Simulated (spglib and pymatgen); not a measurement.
Space group Pm-3m (No. 221); a = b = c = 4.8503 Å, α = β = γ = 90.00°

```tsv
atom	site	symmetry	x	y	z
Tl	3c	4/mm.m	0.0000	0.5000	0.5000
Hg	1a	m-3m	0.0000	0.0000	0.0000
```

**Question.** Generate every atomic position in the conventional cell.

**Answer.** 4 atoms, in fractional coordinates:

```csv
atom,x,y,z
Tl,0.0000,0.5000,0.5000
Tl,0.5000,0.0000,0.5000
Tl,0.5000,0.5000,0.0000
Hg,0.0000,0.0000,0.0000
```

The structure is the DFT-relaxed one (GGA, GGA+U or r2SCAN) of Materials Project entry mp-972185. (spglib and pymatgen; tolerance 0.01 Å.)
